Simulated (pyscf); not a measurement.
HO–B(OH)–OH + H₂C=C(CH₃)–CH₃ → H₃C–C(CH₃)(CH₃)–O–B(OH)–OH (addition across a multiple bond or ene-type step; singlet surface; H–O broken, C–O, C–H formed). Single points on ωB97X-D3(BJ)/def2-SVP structures (PySCF, gas phase). Energies in eV from the separated reactants.

```csv
level,barrier,reaction energy
PBE/def2-TZVP,1.86,-0.53
r²SCAN/def2-TZVP,1.86,-0.70
B3LYP-D3(BJ)/def2-TZVP,(withheld),-0.60
PBE0-D3(BJ)/def2-TZVP,1.96,-0.77
M06-2X/def2-TZVP,(withheld),(withheld)
HF/def2-TZVP,2.92,-0.38
```

Problem. Some entries are withheld; supply them.

Solution. 
- B3LYP-D3(BJ)/def2-TZVP, barrier: 2.00
- M06-2X/def2-TZVP, barrier: 2.18
- M06-2X/def2-TZVP, reaction energy: -0.76

The functionals in the table span 0.33 eV in this barrier, from PBE to M06-2X. On the reactant side the descent ends in a complex (not fully relaxed), 0.24 eV under the separated species and 2.30 eV under the saddle at ωB97X-D3(BJ)/def2-TZVP. This is the saddle that the search found; another between the same sides may lie lower.
